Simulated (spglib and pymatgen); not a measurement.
Space group Cc (No. 9); a = 6.5859 Å, b = 16.5688 Å, c = 9.1785 Å, α = γ = 90.00°, β = 106.54°

```json
[
 {"atom": "Ca", "site": "4a", "symmetry": "1", "x": "0.2993", "y": "0.3834", "z": "0.3496"},
 {"atom": "Al", "site": "4a", "symmetry": "1", "x": "0.3148", "y": "0.0984", "z": "0.7056"},
 {"atom": "Al", "site": "4a", "symmetry": "1", "x": "0.1660", "y": "0.1532", "z": "0.2826"},
 {"atom": "Si", "site": "4a", "symmetry": "1", "x": "0.3686", "y": "0.3865", "z": "0.0029"},
 {"atom": "Si", "site": "4a", "symmetry": "1", "x": "0.4813", "y": "0.0138", "z": "0.4484"},
 {"atom": "Si", "site": "4a", "symmetry": "1", "x": "0.4967", "y": "0.2332", "z": "0.5387"},
 {"atom": "O", "site": "4a", "symmetry": "1", "x": "0.0365", "y": "0.0973", "z": "0.6726"},
 {"atom": "O", "site": "4a", "symmetry": "1", "x": "0.4714", "y": "0.6391", "z": "0.3734"},
 {"atom": "O", "site": "4a", "symmetry": "1", "x": "0.2368", "y": "0.5275", "z": "0.4547"},
 {"atom": "O", "site": "4a", "symmetry": "1", "x": "0.2087", "y": "0.3182", "z": "0.0369"},
 {"atom": "O", "site": "4a", "symmetry": "1", "x": "0.3251", "y": "0.2388", "z": "0.3699"},
 {"atom": "O", "site": "4a", "symmetry": "1", "x": "0.4552", "y": "0.0343", "z": "0.6142"},
 {"atom": "O", "site": "4a", "symmetry": "1", "x": "0.4099", "y": "0.1931", "z": "0.6702"},
 {"atom": "O", "site": "4a", "symmetry": "1", "x": "0.3232", "y": "0.0675", "z": "0.3176"},
 {"atom": "O", "site": "4a", "symmetry": "1", "x": "0.4579", "y": "0.0817", "z": "0.8984"},
 {"atom": "O", "site": "4a", "symmetry": "1", "x": "0.0544", "y": "0.1716", "z": "0.0834"}
]
```

Task: How many optical modes are there at Γ, of which symmetry, and which show in IR and Raman spectra?

Result: Point group m, 32 atoms in the primitive cell, 96 modes. Γ = 48A' + 48A''. Acoustic: 2A' + A''. IR active: 46A' + 47A''. Raman active: 46A' + 47A''. Silent: none. (Labels as in phonopy's character tables, standard setting.)

Structure: Materials Project mp-1195158, relaxed with DFT. Analysis: spglib and pymatgen, 0.01 Å.
